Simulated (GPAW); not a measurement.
Whose spectrum is this?

Method: GPAW, PBE, RPA, without spin-orbit coupling, line width 0.15 eV (Lorentzian); metals get a typed carrier damping. The response is along the first axis of the cell.

| E (eV) | Im ε |
| --- | --- |
| 0.00 | 0.00 |
| 0.25 | 0.02 |
| 0.50 | 0.04 |
| 0.75 | 0.06 |
| 1.00 | 0.09 |
| 1.25 | 0.12 |
| 1.50 | 0.15 |
| 1.75 | 0.19 |
| 2.00 | 0.25 |
| 2.25 | 0.32 |
| 2.50 | 0.42 |
| 2.75 | 0.58 |
| 3.00 | 0.86 |
| 3.25 | 1.45 |
| 3.50 | 3.15 |
| 3.75 | 7.21 |
| 4.00 | 12.47 |
| 4.25 | 17.25 |
| 4.50 | 22.43 |
| 4.75 | 19.64 |
| 5.00 | 15.48 |
| 5.25 | 10.40 |
| 5.50 | 11.60 |
| 5.75 | 10.37 |
| 6.00 | 9.52 |
| 6.25 | 8.14 |
| 6.50 | 6.16 |
| 6.75 | 5.78 |
| 7.00 | 5.06 |
| 7.25 | 4.31 |
| 7.50 | 4.11 |
| 7.75 | 3.56 |
| 8.00 | 3.37 |

Q: All candidates were run at this level. Which one is shown?
A. SrCl2 (Fm-3m)
B. AlP (F-43m)
C. AlN (P6_3mc)
D. BP (F-43m)

A: B. AlP (F-43m): ε∞ = 7.60 along the first axis, strongest peak along the first axis at 4.48 eV. The others: AlN (P6_3mc), ε∞ = 4.28 along the first axis, strongest peak along the first axis at 7.93 eV; BP (F-43m), ε∞ = 8.94 along the first axis, strongest peak along the first axis at 5.76 eV; SrCl2 (Fm-3m), ε∞ = 2.72 along the first axis, strongest peak along the first axis at 7.66 eV.

Measured cost of this study's runs, whether or not they are used above (GPAW, PBE), on shared hosts:

| run | formula | atoms | k-mesh | cutoff | local-field cutoff | hardware | runs | wall time |
| --- | --- | --- | --- | --- | --- | --- | --- | --- |
| SCF | AlP | 2 | 7×7×7 | 450 eV | – | 1 thread of Arm Neoverse V2 | 1 | 2.8 s |
| states at fixed density | AlP | 2 | 16×16×16 | 450 eV | – | 1 thread of Arm Neoverse V2 | 1 | 48 s |
| dielectric function | AlP | 2 | 16×16×16 | 450 eV | 50 eV | 1 thread of Arm Neoverse V2 | 1 | 5.9 s |
| states and momentum matrix elements | AlP | 2 | 16×16×16 | 450 eV | – | 1 thread of Arm Neoverse V2 | 1 | 5.2 min |
| states at fixed density | AlP | 2 | 8×8×8 | 450 eV | – | 1 thread of Arm Neoverse V2 | 1 | 10 s |
| SCF | AlN | 4 | 9×9×5 | 500 eV | – | 1 thread of Intel Xeon Platinum 8559C (Emerald Rapids) | 4 | 7.5 to 11 s each |
| states at fixed density | AlN | 4 | 12×12×6 | 500 eV | – | 1 thread of Intel Xeon Platinum 8559C (Emerald Rapids) | 4 | 37 to 53 s each |
| dielectric function | AlN | 4 | 12×12×6 | 500 eV | 50 eV | 1 thread of Intel Xeon Platinum 8559C (Emerald Rapids) | 1 | 8 s |
| SCF | BP | 2 | 8×8×8 | 500 eV | – | 1 thread of Arm Neoverse V1 | 7 | 4.8 to 5 s each |
| states at fixed density | BP | 2 | 13×13×13 | 500 eV | – | 1 thread of Arm Neoverse V1 | 7 | 20 to 25 s each |
| dielectric function | BP | 2 | 13×13×13 | 500 eV | 50 eV | 1 thread of Arm Neoverse V1 | 1 | 4 s |
| SCF | SrCl2 | 3 | 6×6×6 | 500 eV | – | 1 thread of Arm Neoverse V1 | 1 | 9.8 s |
| states at fixed density | SrCl2 | 3 | 8×8×8 | 500 eV | – | 1 thread of Arm Neoverse V1 | 1 | 98 s |
| dielectric function | SrCl2 | 3 | 8×8×8 | 500 eV | 60 eV | 1 thread of Arm Neoverse V1 | 1 | 18 s |

Each time is that of one step. Some steps read the files of earlier runs, which need not all be listed here.
